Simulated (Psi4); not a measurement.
CCl2F2, charge -1, doublet, at the geometry of the source list (a state made from the parent by changing its charge; the spin is typed, not shown lowest) (a gas-phase anion, which may not be bound at this level); PBE0/STO-3G in Psi4.

Here is a job for Psi4.
```
memory 2 GB

molecule {
-1 2
  F    -0.06370000   -0.92590000   -1.02210000
  C    -0.00730000   -0.08000000    0.00410000
  F    -0.09460000   -0.81350000    1.11140000
  Cl   -1.37300000    1.04080000   -0.07470000
  Cl    1.53870000    0.77860000   -0.01870000
}

set basis sto-3g
set reference uks
set scf_type pk
set puream true
set d_convergence 1e-8
set dft_radial_points 99
set dft_spherical_points 590

energy('pbe0')
print_variables()
```

Q: What does Psi4 print? Leave out banner, timings and long lists.

A: 
```
   => Loading Basis Set <=

    Name: STO-3G
    Role: ORBITAL
    Keyword: BASIS

         ---------------------------------------------------------
                                   SCF
               by Justin Turney, Rob Parrish, Andy Simmonett
                          and Daniel G. A. Smith
                              UKS Reference
         ---------------------------------------------------------

  ==> Geometry <==

    Molecular point group: c1
    Full point group: C1

    Geometry (in Angstrom), charge = -1, multiplicity = 2:

       Center              X                  Y                   Z               Mass
    ------------   -----------------  -----------------  -----------------  -----------------
         F           -0.086206379779    -1.172838997718    -1.009423636736    18.998403162730
         C           -0.029806379779    -0.326938997718     0.016776363264    12.000000000000
         F           -0.117106379779    -1.060438997718     1.124076363264    18.998403162730
         CL          -1.395506379779     0.793861002282    -0.062023636736    34.968852682000
         CL           1.516193620221     0.531661002282    -0.006023636736    34.968852682000

  Running in c1 symmetry.

  Rotational constants: A =      0.13637  B =      0.08741  C =      0.07338 [cm^-1]
  Rotational constants: A =   4088.31528  B =   2620.47842  C =   2199.81080 [MHz]
  Nuclear repulsion =  303.565313907180609

  Charge       = -1
  Multiplicity = 2
  Electrons    = 59
  Nalpha       = 30
  Nbeta        = 29

  ==> Algorithm <==

  SCF Algorithm Type is PK.
  DIIS enabled.
  MOM disabled.
  Fractional occupation disabled.
  Guess Type is SAD.
  Energy threshold   = 1.00e-06
  Density threshold  = 1.00e-08
  Integral threshold = 1.00e-12

  ==> Primary Basis <==

  Basis Set: STO-3G
    Blend: STO-3G
    Number of shells: 19
    Number of basis functions: 33
    Number of Cartesian functions: 33
    Spherical Harmonics?: true
    Max angular momentum: 1

  ==> DFT Potential <==

   => LibXC <=

    Version 7.1.2
    S. Lehtola, C. Steigemann, M. J. T. Oliveira, and M. A. L. Marques,  SoftwareX 7, 1–5 (2018) (10.1016/j.softx.2017.11.002)

   => Composite Functional: PBE0 <=

    PBE0 Hyb-GGA Exchange-Correlation Functional

    C. Adamo and V. Barone,  J. Chem. Phys. 110, 6158 (1999) (10.1063/1.478522)
    M. Ernzerhof and G. E. Scuseria,  J. Chem. Phys. 110, 5029 (1999) (10.1063/1.478401)

    Deriv               =              1
[...]
      Nbeta    =   29.0000003300 ; deviation = 3.300e-07
      Ntotal   =   59.0000006770 ; deviation = 6.770e-07

   @Spin Contamination Metric:   1.439567604E-03
   @S^2 Expected:                7.500000000E-01
   @S^2 Observed:                7.514395676E-01
   @S   Expected:                5.000000000E-01
   @S   Observed:                5.000000000E-01

    Orbital Energies [Eh]
    ---------------------

    Alpha Occupied:

[...]
    Alpha Virtual:

[...]
    Beta Occupied:

[...]
    Beta Virtual:

[...]
      33A      0.652134

    Final Occupation by Irrep:
              A
    DOCC [    29 ]
    SOCC [     1 ]
    NA   [    30 ]
    NB   [    29 ]

  @UKS Final Energy: -1144.11760936480187

   => Energetics <=

    Nuclear Repulsion Energy =            303.5653139071806095
    One-Electron Energy =               -2209.7327631445805309
    Two-Electron Energy =                 824.8478358501190542
    DFT Exchange-Correlation Energy =     -62.7979959775208343
    Empirical Dispersion Energy =           0.0000000000000000
    VV10 Nonlocal Energy =                  0.0000000000000000
    Total Energy =                      -1144.1176093648018650

  UHF NO Occupations:
  HONO-2 :   28  A 1.9997771
  HONO-1 :   29  A 1.9996594
  HONO-0 :   30  A 1.0000000
  LUNO+0 :   31  A 0.0003406
  LUNO+1 :   32  A 0.0002229
  LUNO+2 :   33  A 0.0001564

Computation Completed

Properties will be evaluated at   0.000000,   0.000000,   0.000000 [a0]

Properties computed using the SCF density matrix

 Multipole Moments:

 ------------------------------------------------------------------------------------
     Multipole            Electronic (a.u.)      Nuclear  (a.u.)        Total (a.u.)
 ------------------------------------------------------------------------------------

 L = 1.  Multiply by 2.5417464519 to convert [e a0] to [Debye]
 Dipole X            :         -0.1811698            0.0813149           -0.0998549
 Dipole Y            :         -1.9854554            0.8933456           -1.0921098
 Dipole Z            :          0.1019582           -0.0458654            0.0560928
 Magnitude           :                                                    1.0980989

 ------------------------------------------------------------------------------------

  Variable Map:
  ----------------------------------------------------------------------------
[...]
  Array Variable Map:
  ----------------------------------------------------------------------------
[...]
[...]
```
